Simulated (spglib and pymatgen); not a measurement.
This cell was written in a non-standard basis with a shifted origin.

```
CELL_PARAMETERS angstrom
     -2.73556     4.73813     0.00000
      5.47112     0.00000     0.00000
      5.47112     0.00000    -7.69044
ATOMIC_POSITIONS crystal
  B  0.49758 0.26290 0.06312
  B  0.16425 0.59624 0.06312
  Pr 0.83092 0.42957 0.56312
  Pr 0.83092 0.92957 0.06312
  Pt 0.33092 0.62986 0.86283
  Pt 0.83092 0.22928 0.26341
  Pt 0.16425 0.09624 0.56312
  Pt 0.33092 0.22928 0.26341
  Pt 0.33092 0.72928 0.26341
  Pt 0.33092 0.12986 0.86283
  Pt 0.83092 0.62986 0.86283
  Pt 0.49758 0.76290 0.56312
```

Task: Reduce this cell to its standard setting and name the space group.

Result: Hexagonal, point group 6/mmm, Pearson symbol hP12; the primitive cell holds 12 atoms. Sites, in one of the equivalent choices of origin:

Space group P6/mmm (No. 191); a = 5.471 Å, b = 5.471 Å, c = 7.690 Å, α = 90.00°, β = 90.00°, γ = 120.00°

```tsv
atom	site	symmetry	x	y	z
Pr	1b	6/mmm	0.0000	0.0000	0.5000
Pr	1a	6/mmm	0.0000	0.0000	0.0000
B	2d	-6m2	0.3333	0.6667	0.5000
Pt	2c	-6m2	0.3333	0.6667	0.0000
Pt	6i	2mm	0.5000	0.5000	0.2997
```

Coordinates from mp-13483 of the Materials Project (computed, not measured). (spglib and pymatgen; tolerance 0.01 Å.)
